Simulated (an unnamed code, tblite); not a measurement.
Dissociation curve of NH, singlet (an excited spin state: the ground state is a triplet).

Computed with: GFN2-xTB, 300 K electronic temperature (tblite); RMP2 = MP2 on RHF/cc-pVTZ, frozen core run with the unnamed code; RCCSD = CCSD on RHF/cc-pVTZ, frozen core run with the unnamed code; MRCISD+Q = FIC MRCISD+Q on CASSCF(6,5)/cc-pVTZ, frozen core (unnamed code).

Energies are in kcal/mol, each relative to the lowest point of its own curve between 0.85 and 1.22 Å, where full CI is lowest.

```json
[
 {"R / Å": "0.73", "GFN2-xTB": "86.0", "RMP2": "86.3", "RCCSD": "86.7", "MRCISD+Q": "87.0"},
 {"R / Å": "0.80", "GFN2-xTB": "40.0", "RMP2": "42.3", "RCCSD": "42.6", "MRCISD+Q": "42.9"},
 {"R / Å": "0.85", "GFN2-xTB": "20.8", "RMP2": "22.9", "RCCSD": "23.2", "MRCISD+Q": "23.4"},
 {"R / Å": "0.89", "GFN2-xTB": "11.0", "RMP2": "12.6", "RCCSD": "12.9", "MRCISD+Q": "13.1"},
 {"R / Å": "0.93", "GFN2-xTB": "4.8", "RMP2": "5.9", "RCCSD": "6.1", "MRCISD+Q": "6.3"},
 {"R / Å": "0.97", "GFN2-xTB": "1.4", "RMP2": "2.0", "RCCSD": "2.1", "MRCISD+Q": "2.2"},
 {"R / Å": "0.99", "GFN2-xTB": "0.5", "RMP2": "0.8", "RCCSD": "0.9", "MRCISD+Q": "1.0"},
 {"R / Å": "1.03", "GFN2-xTB": "0.0", "RMP2": "0.0", "RCCSD": "0.0", "MRCISD+Q": "0.0"},
 {"R / Å": "1.07", "GFN2-xTB": "0.8", "RMP2": "0.7", "RCCSD": "0.5", "MRCISD+Q": "0.5"},
 {"R / Å": "1.11", "GFN2-xTB": "2.6", "RMP2": "2.5", "RCCSD": "2.2", "MRCISD+Q": "2.0"},
 {"R / Å": "1.14", "GFN2-xTB": "4.4", "RMP2": "4.5", "RCCSD": "4.0", "MRCISD+Q": "3.8"},
 {"R / Å": "1.22", "GFN2-xTB": "10.5", "RMP2": "11.5", "RCCSD": "10.6", "MRCISD+Q": "10.2"},
 {"R / Å": "1.29", "GFN2-xTB": "16.7", "RMP2": "19.0", "RCCSD": "17.7", "MRCISD+Q": "17.0"},
 {"R / Å": "1.39", "GFN2-xTB": "26.2", "RMP2": "30.8", "RCCSD": "28.6", "MRCISD+Q": "27.6"},
 {"R / Å": "1.50", "GFN2-xTB": "37.0", "RMP2": "44.1", "RCCSD": "40.7", "MRCISD+Q": "39.2"},
 {"R / Å": "1.62", "GFN2-xTB": "48.5", "RMP2": "58.1", "RCCSD": "53.0", "MRCISD+Q": "51.0"},
 {"R / Å": "1.82", "GFN2-xTB": "66.1", "RMP2": "79.2", "RCCSD": "70.7", "MRCISD+Q": "67.3"},
 {"R / Å": "1.99", "GFN2-xTB": "78.8", "RMP2": "94.3", "RCCSD": "—", "MRCISD+Q": "77.7"},
 {"R / Å": "2.26", "GFN2-xTB": "94.5", "RMP2": "112.8", "RCCSD": "—", "MRCISD+Q": "88.2"},
 {"R / Å": "2.55", "GFN2-xTB": "106.3", "RMP2": "125.7", "RCCSD": "—", "MRCISD+Q": "93.9"},
 {"R / Å": "2.97", "GFN2-xTB": "116.4", "RMP2": "133.3", "RCCSD": "—", "MRCISD+Q": "97.1"},
 {"R / Å": "3.45", "GFN2-xTB": "—", "RMP2": "129.3", "RCCSD": "—", "MRCISD+Q": "98.5"}
]
```

At the longest distance, 3.45 Å, RMP2 lies highest above its minimum (129.3 kcal/mol) and MRCISD+Q lowest (98.5 kcal/mol).

The RMP2 curve passes through a maximum at 2.97 Å and then falls by 4.0 kcal/mol up to the last usable point.

Dashes: no converged value, or the column stops at the first point that the program doubted or that broke a chosen test of continuity, which isn't proof of a fault.

The restricted form behind RMP2 keeps the bonding electrons paired and can't separate into open-shell fragments. The T1 diagnostic of CCSD on the restricted reference of RMP2, RCCSD exceeds 0.045 at 2.55 to 3.45 Å.
